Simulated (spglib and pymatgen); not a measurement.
Simulated powder pattern, Fe Kα, λ = 1.93735 Å (kinematic, ideal powder, no thermal factors, no anomalous dispersion; the 14 strongest lines at most, above 1 %, up to 2θ = 90°):

```
2θ (°)  I/Imax (%)
------  ----------
20.50           78
32.22          100
37.01           73
44.00           43
48.68           31
61.95           60
62.23           16
63.43           28
67.42           13
72.94           20
73.03          8.4
75.77           15
80.41           15
81.16          8.5
```

### Question
Which structure gives this pattern?
A. ZnCl2, P4₂/nmc, origin choice 1 (No. 137), a = b = 3.6854 Å, c = 10.8867 Å, α = β = γ = 90.00°
B. ZnS, P6₃mc (No. 186), a = b = 3.8080 Å, c = 18.6787 Å, α = β = 90.00°, γ = 120.00°
C. NaCl, Fm-3m (No. 225), a = b = c = 5.5881 Å, α = β = γ = 90.00°
D. LiCl, Fm-3m (No. 225), a = b = c = 5.0842 Å, α = β = γ = 90.00°

### Answer
A, ZnCl2, P4₂/nmc, origin choice 1 (No. 137), a = b = 3.6854 Å, c = 10.8867 Å, α = β = γ = 90.00°

Other candidates: NaCl, DFT-relaxed, Materials Project mp-22862; LiCl, DFT-relaxed, Materials Project mp-22905; ZnS, DFT-relaxed, Materials Project mp-9946.

Coordinates from mp-567279 of the Materials Project (computed, not measured). Worked out with spglib and pymatgen to 0.01 Å.
